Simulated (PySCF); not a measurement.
Gas-phase reaction: 3 GeH₄ + C₄H₆ (butadiene) → Ge(CH₃)₄ + 2 GeH₃

Energies from PySCF, thermal terms from the rigid-rotor harmonic-oscillator model, ideal gas at 1 bar. † marks an energy on the PBE0/def2-TZVP geometry and frequencies. CCSD(T) freezes the core. Open shells (unrestricted): GeH₃ (multiplicity 2); the rest are closed-shell singlets. B3LYP is the form with VWN-RPA correlation. Ge: all electrons, no relativistic terms. GeH₃: computed as isolated molecules; such fragments, hydroxides, amides, oligomers or adducts are transient or little studied in the gas. CCSD(T) isn't extrapolated to the basis-set limit.

B3LYP/def2-TZVP† gives ΔH°(298 K) = 2 kJ.

What do LDA/def2-TZVP†, PBE0/def2-SVP†, CCSD(T)/def2-SVP† give?

LDA/def2-TZVP†: -29 kJ; PBE0/def2-SVP†: -36 kJ; CCSD(T)/def2-SVP†: 3 kJ. For scale, ΔH°(298 K) is 2 kJ at this level, -37 kJ at ωB97M-V/def2-TZVP†, and runs from -84 to 114 kJ over the 18 levels computed.
